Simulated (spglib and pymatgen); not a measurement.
Total pair distribution g(r) of the ideal crystal, all pairs weighted alike, broadened by a Gaussian of σ = 0.08 Å:

```
r (Å) | g(r)
      2.0 |  0.00
      2.1 |  0.05
      2.2 | #### 0.47
      2.3 | ############## 1.56
      2.4 | ############################## 3.33
      2.5 | ########################## 2.84
      2.6 | ##### 0.60
      2.7 |  0.03
      2.8 |  0.00
      2.9 |  0.02
      3.0 | # 0.15
      3.1 | ## 0.24
      3.2 | ### 0.31
      3.3 | ############ 1.28
      3.4 | ############################ 3.07
      3.5 | ############################ 3.12
      3.6 | ################## 1.94
      3.7 | ################ 1.82
      3.8 | ################ 1.78
      3.9 | ############## 1.53
      4.0 | ######### 1.03
      4.1 | ##### 0.57
      4.2 | #### 0.44
      4.3 | ## 0.27
      4.4 | # 0.16
      4.5 | ### 0.34
      4.6 | ###### 0.66
      4.7 | ######### 0.97
      4.8 | ########### 1.20
      4.9 | ######### 0.95
      5.0 | ### 0.33
      5.1 | ## 0.20
      5.2 | ###### 0.66
      5.3 | ######### 1.05
      5.4 | ######### 0.94
      5.5 | ##### 0.53
      5.6 | #### 0.50
      5.7 | ####### 0.78
      5.8 | ######## 0.88
      5.9 | ############ 1.36
      6.0 | ################ 1.78
```

### Question
Pick the candidate that matches the pair distribution.
A) CsEuCl3, Pnma (No. 62), a = 7.9642 Å, b = 11.2114 Å, c = 7.8479 Å, α = β = γ = 90.00°
B) KTiCl3, P6₃ (No. 173), a = b = 12.6313 Å, c = 5.6335 Å, α = β = 90.00°, γ = 120.00°
C) Cs4PbCl6, R-3c, hexagonal axes (No. 167), a = b = 13.2513 Å, c = 16.7469 Å, α = β = 90.00°, γ = 120.00°
D) CsTi2Cl7, P2₁/m (No. 11), a = 6.4913 Å, b = 11.3702 Å, c = 7.3782 Å, α = γ = 90.00°, β = 92.89°

### Answer
D, CsTi2Cl7, P2₁/m (No. 11), a = 6.4913 Å, b = 11.3702 Å, c = 7.3782 Å, α = γ = 90.00°, β = 92.89°

Other candidates: KTiCl3, DFT-relaxed, Materials Project mp-568270; Cs4PbCl6, DFT-relaxed, Materials Project mp-1190733; CsEuCl3, DFT-relaxed, Materials Project mp-1213256.

Coordinates from mp-505663 of the Materials Project (computed, not measured). Analysis: spglib and pymatgen, 0.01 Å.
